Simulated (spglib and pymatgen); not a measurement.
```
CELL_PARAMETERS angstrom
      5.54343     0.00000     0.00000
      0.00000     5.75755     0.00000
     -5.46427     0.00000     7.95238
ATOMIC_POSITIONS crystal
  Ca 0.23183 0.44157 0.74877
  Ca 0.76817 0.55843 0.25123
  Ca 0.76817 0.94157 0.75123
  Ca 0.23183 0.05843 0.24877
  In 0.50000 0.50000 0.50000
  In 0.50000 0.00000 0.00000
  Os 0.00000 0.50000 0.00000
  Os 0.00000 0.00000 0.50000
  O  0.76703 0.18975 0.55706
  O  0.23297 0.81025 0.44294
  O  0.23297 0.68975 0.94294
  O  0.76703 0.31025 0.05706
  O  0.87702 0.71213 0.55912
  O  0.12298 0.28787 0.44088
  O  0.12298 0.21213 0.94088
  O  0.87702 0.78787 0.05912
  O  0.34686 0.04026 0.73653
  O  0.65314 0.95974 0.26347
  O  0.65314 0.54026 0.76347
  O  0.34686 0.45974 0.23653
```

Question: Give the reciprocal lattice vectors (with 2π) and the volume of the Brillouin zone.

Answer: rows in 1/Å:
```
1.1334  0.0000  0.7788
0.0000  1.0913  0.0000
0.0000  0.0000  0.7901
```

Zone volume 0.9773 Å⁻³.

Question: How many irreducible k-points remain of a Γ-centred 5×4×3 mesh, with time reversal?

Answer: 24 of 60.

The structure is the DFT-relaxed one (GGA, GGA+U or r2SCAN) of Materials Project entry mp-1188515. Analysis: spglib and pymatgen, 0.01 Å.
